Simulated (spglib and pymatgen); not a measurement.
**SmCdGa structure problem**

An unreduced description of a crystal follows.

```cif
data_Cd3Ga3Sm3
_chemical_formula_sum 'Cd3 Ga3 Sm3'
_space_group_name_H-M_alt 'P 1'
_space_group_IT_number 1
_cell_length_a 8.56855
_cell_length_b 4.44271
_cell_length_c 8.56856
_cell_angle_alpha 121.231
_cell_angle_beta 95.552
_cell_angle_gamma 121.231
loop_
_space_group_symop_operation_xyz
  'x, y, z'
loop_
_atom_site_label
_atom_site_type_symbol
_atom_site_fract_x
_atom_site_fract_y
_atom_site_fract_z
_atom_site_occupancy
Cd1 Cd 0.47035 0.10533 0.05403 1
Cd2 Cd 0.97423 0.36115 0.80597 1
Cd3 Cd 0.22229 0.36115 0.55791 1
Ga1 Ga 0.22229 0.10921 0.80597 1
Ga2 Ga 0.88896 0.60921 0.13931 1
Ga3 Ga 0.55562 0.60921 0.47264 1
Sm1 Sm 0.64393 0.53085 0.80597 1
Sm2 Sm 0.80065 0.26593 0.38433 1
Sm3 Sm 0.22229 0.53085 0.22761 1
```

Task: Determine the space group and list the independent atoms.

Result: Hexagonal, point group -6m2, Pearson symbol hP9; the primitive cell holds 9 atoms. Sites, in one of the equivalent choices of origin:

Space group P-62m (No. 189); a = b = 7.3268 Å, c = 4.4427 Å, α = β = 90.00°, γ = 120.00°

```json
[
 {"atom": "Sm", "site": "3g", "symmetry": "m2m", "x": "0.4216", "y": "0.4216", "z": "0.5000"},
 {"atom": "Cd", "site": "3f", "symmetry": "m2m", "x": "0.0000", "y": "0.2481", "z": "0.0000"},
 {"atom": "Ga", "site": "2c", "symmetry": "-6..", "x": "0.3333", "y": "0.6667", "z": "0.0000"},
 {"atom": "Ga", "site": "1b", "symmetry": "-62m", "x": "0.0000", "y": "0.0000", "z": "0.5000"}
]
```

Coordinates from mp-1095197 of the Materials Project (computed, not measured). (spglib and pymatgen; tolerance 0.01 Å.)
